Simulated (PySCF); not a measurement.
Ga(H)(Et)(OH) (C2H7GaO), SMILES C[CH2][GaH][OH].

Geometry optimised at B3LYP-D3(BJ)/def2-SVP. The structure was generated by enumeration; whether it is a known compound was not checked. Other conformers were not sampled.

These are B3LYP/def2-TZVP run with PySCF values and carry that method's errors.

Symmetry labels are those of the subgroup Cs that the program uses (full group Cs).

Computed valence orbital energies around the gap with their symmetry:
```
orbital  symmetry  energy (eV)
-------  --------  -----------
HOMO−7         A"       -12.17
HOMO−6         A'       -11.79
HOMO−5         A'       -10.66
HOMO−4         A'        -9.98
HOMO−3         A"        -9.72
HOMO−2         A'        -8.80
HOMO−1         A"        -8.34
HOMO           A'        -7.44
LUMO           A"        -1.00
LUMO+1         A'        -0.08
LUMO+2         A'         0.82
LUMO+3         A'         1.46
```
